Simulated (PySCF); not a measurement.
Gas-phase reaction: 2 Ga(OH)3 + O = Ga2O + 3 H2O2

Energies from PySCF, thermal terms from the rigid-rotor harmonic-oscillator model, ideal gas at 1 bar. † marks an energy on the PBE0/def2-TZVP geometry and frequencies; other levels use their own. MP2 and CCSD(T) freeze the core. 6-31G* has spherical d functions here. Open shells (unrestricted): O (multiplicity 3); the rest are closed-shell singlets. Spin-orbit splitting is ignored; it lowers the true energy and changes the entropy of O. Ga: all electrons, no relativistic terms. Ga(OH)3: computed as isolated molecules; such fragments, hydroxides, amides, oligomers or adducts are transient or little studied in the gas. MP2 isn't extrapolated to the basis-set limit. CCSD(T) isn't extrapolated to the basis-set limit.

| level | ΔH°(298 K), kJ |
|---|---|
| CCSD(T)/def2-SVP† | 756 |
| HF/6-31G* | ___ |
| HF/def2-TZVP† | 996 |
| M06-2X/def2-TZVP† | 777 |
| MP2/def2-SVP† | ___ |
| PBE/def2-SVP | ___ |
| PBE/def2-TZVP† | ___ |
| r2SCAN/def2-TZVP† | 734 |
| ωB97M-V/def2-TZVP† | 698 |

**Question.** Complete the blanks.

**Answer.** 
- HF/6-31G*, ΔH°(298 K), kJ: 936
- MP2/def2-SVP†, ΔH°(298 K), kJ: 823
- PBE/def2-SVP, ΔH°(298 K), kJ: 590
- PBE/def2-TZVP†, ΔH°(298 K), kJ: 602
